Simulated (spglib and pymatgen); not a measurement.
Space group P-1 (No. 2); a = 7.3488 Å, b = 9.1045 Å, c = 9.2536 Å, α = 108.53°, β = 97.18°, γ = 105.76°

```csv
atom,site,symmetry,x,y,z
Tb,2i,1,0.9713,0.2956,0.0913
Tb,2i,1,0.3687,0.1407,0.1837
Tb,2i,1,0.1260,0.0474,0.7496
Ir,1a,-1,0.0000,0.0000,0.0000
Br,2i,1,0.4502,0.8193,0.0842
Br,2i,1,0.2577,0.0871,0.4609
Br,2i,1,0.0883,0.3721,0.8259
Br,2i,1,0.7944,0.2622,0.3521
Br,2i,1,0.3572,0.4614,0.2761
```

How many optical modes are there at Γ, of which symmetry, and which show in IR and Raman spectra?

Point group -1, 17 atoms in the primitive cell, 51 modes. Γ = 24Ag + 27Au. Acoustic: 3Au. IR active: 24Au. Raman active: 24Ag. Silent: none. (Labels as in phonopy's character tables, standard setting.)

The structure is the DFT-relaxed one (GGA, GGA+U or r2SCAN) of Materials Project entry mp-1189524. By spglib and pymatgen, symprec 0.01 Å.
